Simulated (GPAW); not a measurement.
**Several settings converged on Ge (R-3m, 2 atoms in the cell)**

```
CELL_PARAMETERS angstrom
      0.00000     2.84314     2.84314
      2.84314     0.00000     2.84314
      2.84314     2.84314     0.00000
ATOMIC_POSITIONS crystal
  Ge 0.00508 0.00508 0.00508
  Ge 0.25000 0.25000 0.25000
```

Base method: PBE, GPAW PAW datasets PBE (gpaw-data 1.0.1) (plane waves; GPAW 25.7.0).

Base settings: mode = pw; ecut = 600 eV; xc = PBE; kpts = 5 5 5; mesh shift (steps) = 0 0 0; occupations.name = fermi-dirac; occupations.width = 0.01 eV; nbands = -8; convergence.bands = -6; symmetry.symmorphic = false.

The count of work is k-points × plane waves × bands × iterations; it is no time. Core times come from one kind of shared machine, to one figure; runs under 30 s give none.

**The k-point mesh at a smearing width of 0.3 eV**

In this ladder: occupations.width = 0.3 eV; nbands = -10; convergence.bands = default.

| kpts | free energy less the last step's (meV/atom) | pressure (GPa) | largest difference of a force vector from the last step's (eV/Å) | count of work / last | core time / last (rough) |
|---|---|---|---|---|---|
| 4 4 4 | 106.53 | 4.09 | 0.047 | 0.011 | – |
| 5 5 5 | 37.52 | 3.52 | 0.031 | 0.014 | – |
| 6 6 6 | 14.04 | 3.31 | 0.020 | 0.024 | – |
| 9 9 9 | 0.74 | 3.15 | 0.006 | 0.065 | – |
| 11 11 11 | 0.08 | 3.13 | 0.001 | 0.11 | – |
| 13 13 13 | 0.00 | 3.13 | 0.000 | 0.18 | – |
| 16 16 16 | 0.00 | 3.12 | 0.000 | 0.32 | 0.3 |
| 20 20 20 | 0.00 | 3.12 | 0.000 | 0.59 | 0.6 |
| 24 24 24 | 0.00 | 3.12 | 0.000 | 1.0 | 1 |

Coarsest kpts that holds the free energy within 0.5 meV/atom of the last step, with all finer ones: 11 11 11, at 0.11 of the last step's count of work; the step before is off by 0.74 meV/atom.

Coarsest kpts that holds the pressure within 0.5 GPa of the last step, with all finer ones: 5 5 5, at 0.014 of the last step's count of work; the step before is off by 0.96 GPa.

Coarsest kpts that holds the forces within 0.005 eV/Å of the last step, with all finer ones: 11 11 11, at 0.11 of the last step's count of work; the step before is off by 0.006 eV/Å.

**The width of Methfessel-Paxton smearing**

In this ladder: kpts = 8 8 8; occupations.name = methfessel-paxton; nbands = -10; convergence.bands = default; occupations.order = 1.

Narrow widths need finer meshes than wide ones, so the last steps can hold mesh noise.

| occupations.width | free energy less the last step's (meV/atom) |
|---|---|
| 1 eV | 12.94 |
| 0.5 eV | 0.86 |
| 0.3 eV | 0.25 |
| 0.2 eV | 0.06 |
| 0.1 eV | -0.02 |
| 0.05 eV | 0.00 |

Widest occupations.width that holds the free energy within 0.5 meV/atom of the last step, with all finer ones: 0.3 eV; the step before is off by 0.86 meV/atom.

**The setting conv density**

In this ladder: nbands = -10; convergence.bands = default. Moved along: convergence.energy, convergence.eigenstates.

The mesh stays at the base's, so the ladder's end is converged at best in this setting alone.

| convergence.density | largest difference of a force vector from the last step's (eV/Å) |
|---|---|
| 0.01 e/electron | 0.021 |
| 0.001 e/electron | 0.018 |
| 0.0001 e/electron | 0.000 |
| 1e-06 e/electron | 0.000 |
| 1e-07 e/electron | 0.000 |

Coarsest convergence.density that holds the forces within 0.01 eV/Å of the last step, with all finer ones: 0.0001 e/electron; the step before is off by 0.018 eV/Å.

On the base run: the starting cell has typed, rounded lattice constants, without a prior relaxation at this level. Its lattice was rescaled by up to half a per cent. One atom was moved a little off its site on purpose. In the base run, with a pressure of about 3 GPa the cell is away from its equilibrium volume at this level.
